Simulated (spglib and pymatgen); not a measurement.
# NiAsSe in P2₁3

Space group P2₁3 (No. 198); a = b = c = 5.8400 Å, α = β = γ = 90.00°

```json
[
 {"atom": "Ni", "site": "4a", "symmetry": ".3.", "x": "0.5033", "y": "0.5033", "z": "0.5033"},
 {"atom": "As", "site": "4a", "symmetry": ".3.", "x": "0.1229", "y": "0.1229", "z": "0.1229"},
 {"atom": "Se", "site": "4a", "symmetry": ".3.", "x": "0.8799", "y": "0.8799", "z": "0.8799"}
]
```

Q: Expand the sites to the full conventional cell.

A: 12 atoms, in fractional coordinates:

| atom | x | y | z |
|---|---|---|---|
| Ni | 0.0033 | 0.9967 | 0.4967 |
| Ni | 0.4967 | 0.0033 | 0.9967 |
| Ni | 0.5033 | 0.5033 | 0.5033 |
| Ni | 0.9967 | 0.4967 | 0.0033 |
| As | 0.1229 | 0.1229 | 0.1229 |
| As | 0.3771 | 0.8771 | 0.6229 |
| As | 0.6229 | 0.3771 | 0.8771 |
| As | 0.8771 | 0.6229 | 0.3771 |
| Se | 0.1201 | 0.3799 | 0.6201 |
| Se | 0.3799 | 0.6201 | 0.1201 |
| Se | 0.6201 | 0.1201 | 0.3799 |
| Se | 0.8799 | 0.8799 | 0.8799 |

Coordinates from mp-10846 of the Materials Project (computed, not measured). By spglib and pymatgen, symprec 0.01 Å.
